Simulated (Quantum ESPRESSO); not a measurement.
Output of a Quantum ESPRESSO run (abridged):

```
     G-vector sticks info
     --------------------
     sticks:   dense  smooth     PW     G-vecs:    dense   smooth      PW
     Sum        5951    4755   1299               211527   151269   21515

     bravais-lattice index     =            0
     lattice parameter (alat)  =      25.3103  a.u.
     unit-cell volume          =    4428.9343 (a.u.)^3
     number of atoms/cell      =           28
     number of atomic types    =            3
     number of electrons       =       192.00
     number of Kohn-Sham states=          115
     kinetic-energy cutoff     =      40.0000  Ry
     charge density cutoff     =     200.0000  Ry
     scf convergence threshold =      1.0E-10
     mixing beta               =       0.5000
     number of iterations used =            8  plain     mixing
     Exchange-correlation= SLA  PW   PSX  PSC
                           (   1   4  10   8   0   0   0)

     crystal axes: (cart. coord. in units of alat)
               a(1) = (   1.000000   0.000000   0.000000 )
               a(2) = (   0.000000   0.584810   0.000000 )
               a(3) = (   0.000000   0.000000   0.467082 )

     reciprocal axes: (cart. coord. in units 2 pi/alat)
               b(1) = (  1.000000  0.000000  0.000000 )
               b(2) = (  0.000000  1.709957  0.000000 )
               b(3) = (  0.000000  0.000000  2.140953 )

     ./mg_pbesol_v1.4.uspp.F.UPF
     Pseudo is Ultrasoft, Zval = 10.0
     Using radial grid of  821 points,  7 beta functions with:
     Q(r) pseudized with  8 coefficients,  rinner =    1.200   1.200   1.200
                                                       1.200   1.200

     ./si_pbesol_v1.uspp.F.UPF
     Pseudo is Ultrasoft + core correction, Zval =  4.0
     Using radial grid of  899 points,  6 beta functions with:
     Q(r) pseudized with  8 coefficients,  rinner =    0.900   0.900   0.900
                                                       0.900   0.900

   [... lines left out ...]
         5        Mg     tau(   5) = (  0.7696590  0.7464140  0.4912010  )
         6        Mg     tau(   6) = (  0.2349060  0.2567530  0.5097910  )
   [... 17 lines left out ...]
        24        Se     tau(  24) = (  0.1677990  0.5164620  0.7430840  )
        25        Se     tau(  25) = (  0.1694820  0.9777370  0.7536550  )
        26        Se     tau(  26) = (  0.8339710  0.0159030  0.2572130  )
        27        Se     tau(  27) = (  0.3338730  0.0260770  0.2479180  )
        28        Se     tau(  28) = (  0.6648390  0.9689300  0.7588340  )

     number of k points=     4  Gaussian smearing, width (Ry)=  0.0007
                       cart. coord. in units 2pi/alat
        k(    1) = (   0.0000000   0.0000000   0.0000000), wk =   0.3333333
        k(    2) = (   0.0000000   0.0000000   0.7136510), wk =   0.6666667
        k(    3) = (   0.0000000  -0.8549784   0.0000000), wk =   0.3333333
        k(    4) = (   0.0000000  -0.8549784   0.7136510), wk =   0.6666667

     Dense  grid:   211527 G-vectors     FFT dimensions: ( 120,  72,  54)

     Smooth grid:   151269 G-vectors     FFT dimensions: ( 108,  60,  48)

     Initial potential from superposition of free atoms

     starting charge     189.5945, renormalised to     192.0000
     Self-consistent Calculation

     iteration #  1     ecut=    40.00 Ry     beta= 0.50
     Davidson diagonalization with overlap

---- Real-time Memory Report at c_bands before calling an iterative solver
           792 MiB given to the printing process from OS
           423 MiB allocation reported by mallinfo(arena+hblkhd)
------------------
     ethr =  1.00E-02,  avg # of iterations =  4.2

     Threshold (ethr) on eigenvalues was too large:
     Diagonalizing with lowered threshold

     Davidson diagonalization with overlap

---- Real-time Memory Report at c_bands before calling an iterative solver
          1109 MiB given to the printing process from OS
           439 MiB allocation reported by mallinfo(arena+hblkhd)
------------------
     ethr =  5.41E-04,  avg # of iterations =  1.8

     total energy              =   -1733.73226198 Ry
     estimated scf accuracy    <       0.97792562 Ry

     iteration #  2     ecut=    40.00 Ry     beta= 0.50
     Davidson diagonalization with overlap

   [... lines left out ...]
------------------
     ethr =  4.31E-05,  avg # of iterations =  9.2

     total energy              =   -1733.86407936 Ry
     estimated scf accuracy    <       0.02564830 Ry

   [... 9 blocks of this kind left out ...]

     iteration # 13     ecut=    40.00 Ry     beta= 0.50
     Davidson diagonalization with overlap

---- Real-time Memory Report at c_bands before calling an iterative solver
          1186 MiB given to the printing process from OS
           513 MiB allocation reported by mallinfo(arena+hblkhd)
------------------
     ethr =  5.77E-13,  avg # of iterations =  5.2

     total energy              =   -1733.86918292 Ry
     estimated scf accuracy    <          1.7E-10 Ry

     iteration # 14     ecut=    40.00 Ry     beta= 0.50
     Davidson diagonalization with overlap

---- Real-time Memory Report at c_bands before calling an iterative solver
          1186 MiB given to the printing process from OS
           513 MiB allocation reported by mallinfo(arena+hblkhd)
------------------
     ethr =  1.00E-13,  avg # of iterations =  3.0
     End of self-consistent calculation

          k = 0.0000 0.0000 0.0000 ( 18817 PWs)   bands (ev):

   -70.4246 -70.3792 -70.3168 -70.3115 -70.1000 -70.0668 -70.0020 -69.9660
   -37.3913 -37.3783 -37.3683 -37.3474 -37.3312 -37.3261 -37.2840 -37.2792
   -37.2718 -37.2640 -37.2634 -37.2586 -37.0684 -37.0607 -37.0437 -37.0367
   -37.0246 -37.0127 -36.9736 -36.9602 -36.9482 -36.9405 -36.9193 -36.9146
    -8.9674  -8.7287  -8.6431  -8.4491  -7.4910  -7.4752  -7.4545  -7.3830
    -7.3290  -7.2934  -7.2402  -7.1848  -7.1156  -7.0785  -7.0099  -6.9775
    -2.3913  -2.2216  -1.9774  -1.8759  -0.5896  -0.3559  -0.0604   0.1604
     0.4960   0.5634   0.7925   0.8993   1.1059   1.2827   1.4180   1.4954
     1.5631   1.7005   2.0105   2.1987   2.2277   2.3282   2.3418   2.3826
     2.3981   2.4134   2.4894   2.7468   2.8629   2.9084   2.9795   2.9901
     3.0408   3.3369   3.5364   3.6745   3.7724   3.8409   3.8882   3.9011
     4.1361   4.2143   4.2311   4.3077   4.4281   4.5165   4.5764   4.7410
     6.7402   6.8499   7.6066   7.6678   7.9578   8.0874   8.3110   8.3463
     8.4453   8.4637   8.5843   8.7834   8.8649   8.9583   9.0024   9.1587
     9.4285   9.5053   9.6470

     occupation numbers
     1.0000   1.0000   1.0000   1.0000   1.0000   1.0000   1.0000   1.0000
     1.0000   1.0000   1.0000   1.0000   1.0000   1.0000   1.0000   1.0000
     1.0000   1.0000   1.0000   1.0000   1.0000   1.0000   1.0000   1.0000
     1.0000   1.0000   1.0000   1.0000   1.0000   1.0000   1.0000   1.0000
     1.0000   1.0000   1.0000   1.0000   1.0000   1.0000   1.0000   1.0000
     1.0000   1.0000   1.0000   1.0000   1.0000   1.0000   1.0000   1.0000
     1.0000   1.0000   1.0000   1.0000   1.0000   1.0000   1.0000   1.0000
     1.0000   1.0000   1.0000   1.0000   1.0000   1.0000   1.0000   1.0000
     1.0000   1.0000   1.0000   1.0000   1.0000   1.0000   1.0000   1.0000
     1.0000   1.0000   1.0000   1.0000   1.0000   1.0000   1.0000   1.0000
     1.0000   1.0000   1.0000   1.0000   1.0000   1.0000   1.0000   1.0000
     1.0000   1.0000   1.0000   1.0000   1.0000   1.0000   1.0000   1.0000
   [... lines left out ...]
     the Fermi energy is     5.1319 ev
!    total energy              =   -1733.86918292 Ry
   [... lines left out ...]

     convergence has been achieved in  14 iterations

     Forces acting on atoms (cartesian axes, Ry/au):

     atom    1 type  1   force =     0.00643999    0.00561506    0.00197259
     atom    2 type  1   force =     0.01304735    0.00495292   -0.00057241
     atom    3 type  1   force =    -0.00094353   -0.01137377    0.00251712
     atom    4 type  1   force =     0.00709596   -0.00244948   -0.00006593
     atom    5 type  1   force =    -0.00486971   -0.00571322    0.00882474
     atom    6 type  1   force =    -0.00508785   -0.00856357   -0.00702296
   [... 17 lines left out ...]
     atom   24 type  3   force =    -0.00578743    0.00710944    0.00999064
     atom   25 type  3   force =    -0.00133247   -0.00156942   -0.00346331
     atom   26 type  3   force =    -0.00777856    0.00550999   -0.01024747
     atom   27 type  3   force =    -0.01983216   -0.03057373    0.01507017
     atom   28 type  3   force =     0.04469603    0.07013602   -0.03685756

     Total force =     0.178677     Total SCF correction =     0.000011

          total   stress  (Ry/bohr**3)                   (kbar)     P=       -1.73
  -0.00006994   0.00004622  -0.00001084          -10.29        6.80       -1.60
   0.00004622   0.00003633  -0.00003942            6.80        5.34       -5.80
  -0.00001084  -0.00003942  -0.00000170           -1.60       -5.80       -0.25

   JOB DONE.
```

Problem. What input produced this log?

Solution. Other spellings and defaults could give the same log, and not every line can be read from it. The input that was run (DFT, PBEsol, plane waves, GBRV 1.5 ultrasoft (PBESOL) pseudopotentials):

```fortran
&CONTROL
  calculation = 'scf'
  prefix = 'scf'
  outdir = './work'
  pseudo_dir = './'
  verbosity = 'high'
  tprnfor = .true.
  tstress = .true.
/
&SYSTEM
  ibrav = 0
  nat = 28
  ntyp = 3
  ecutwfc = 40
  ecutrho = 200
  occupations = 'smearing'
  smearing = 'gaussian'
  degauss = 0.000734986
/
&ELECTRONS
  conv_thr = 1.0d-10
  mixing_beta = 0.5
/
ATOMIC_SPECIES
Mg    24.3050  mg_pbesol_v1.4.uspp.F.UPF
Si    28.0850  si_pbesol_v1.uspp.F.UPF
Se    78.9710  se_pbesol_v1.uspp.F.UPF
CELL_PARAMETERS {bohr}
  25.3102925146     0.0000000000     0.0000000000
   0.0000000000    14.8017145081     0.0000000000
   0.0000000000     0.0000000000    11.8219754576
ATOMIC_POSITIONS {bohr}
Mg   -0.0262467733    7.3170351448   -0.0671842865
Mg   12.5468688259    7.4377431266    5.8909258364
Mg   12.7058933938    0.1313948197    5.8616073373
Mg   -0.0074918466    0.0244968375    0.0576912402
Mg   19.4802944265   11.0482069329    5.8069661667
Mg    5.9455395734    3.8003846051    6.0267366905
Mg   18.4377128572    3.6903634612   11.9097890913
Mg    6.7045699357   10.9937070201    0.0053789988
Si   14.9667352726   11.1953951819   10.6893829208
Si   10.2380386324    3.6556682424    1.0634221583
Si   22.9304922609    3.7123440072    4.8264751662
Si    2.2916951254   11.1028548628    7.0196762312
Se   15.1285439727   11.1293351301    3.1327170985
Se   10.3152603349    3.7912371455    8.7486874297
Se   23.0812403631    3.6804463124    8.9938870227
Se    2.3830905917   11.0740507264    2.7084145773
Se   10.9179490203   11.1411024931    8.8910476582
Se   14.3793593143    3.7252066971    2.8555863498
Se    1.7939682231    3.6825925610    2.9943408757
Se   23.5854213900   11.1988587831    8.7891067638
Se   16.7929741187    7.5847241517    8.8546596177
Se    8.4116226143    7.1640446236    3.0294166769
Se   21.1078474763    7.0611875095    2.9599743931
Se    4.2470417737    7.6445230783    8.7847208109
Se    4.2896389959   14.4721839380    8.9096909135
Se   21.1080499587    0.2353916658    3.0407657734
Se    8.4504232927    0.3859843092    2.9308805115
Se   16.8272695651   14.3418252384    8.9709169244
K_POINTS {automatic}
1 2 3  0 0 0
```

The starting cell comes from a database of computed structures (which also holds hypothetical and non-ambient phases and stackings), without a prior relaxation at this level. Its atoms were displaced at random from the sites of space group no. 62. Forces in this geometry exceed 1 eV/Å.
